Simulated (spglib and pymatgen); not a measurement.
**NaSr₂OsO₆: a form to analyse**

A powder of NaSr$_{2}$OsO$_{6}$ is cubic.

Simulated powder pattern, Cu Kα1, λ = 1.54056 Å (kinematic, ideal powder, no thermal factors, no anomalous dispersion; the 18 strongest lines at most, above 1 %, up to 2θ = 90°):

| 2θ (°) | I/Imax (%) |
|---|---|
| 18.76 | 53 |
| 21.70 | 4.9 |
| 30.87 | 100 |
| 36.37 | 26 |
| 44.22 | 34 |
| 48.43 | 10 |
| 49.77 | 1.9 |
| 54.90 | 40 |
| 58.54 | 11 |
| 64.32 | 20 |
| 67.66 | 11 |
| 73.05 | 18 |
| 76.20 | 3.4 |
| 81.38 | 6.7 |
| 84.44 | 6.2 |
| 89.53 | 23 |

Assign Miller indices and find the cell.

With 1/d² = (h² + k² + l²)/a², the values of sin²θ stand in the ratios 3 : 4 : 8 : 11 : 16 : 19 : 20 : 24 : 27 : 32 : 35 : 40 : 43 : 48 : 51 : 56. Centring F, a = b = c = 8.1858 Å, α = β = γ = 90.00°. Lines: 18.76° (111), 21.70° (200), 30.87° (220), 36.37° (311), 44.22° (400), 48.43° (331), 49.77° (420), 54.90° (422), 58.54° (511)+(333), 64.32° (440), 67.66° (531), 73.05° (620), 76.20° (533), 81.38° (444), 84.44° (551)+(711), 89.53° (642). The structure behind the pattern has space group Fm-3m (No. 225); the lines alone need not fix it.

Coordinates from mp-1205676 of the Materials Project (computed, not measured). (spglib and pymatgen; tolerance 0.01 Å.)
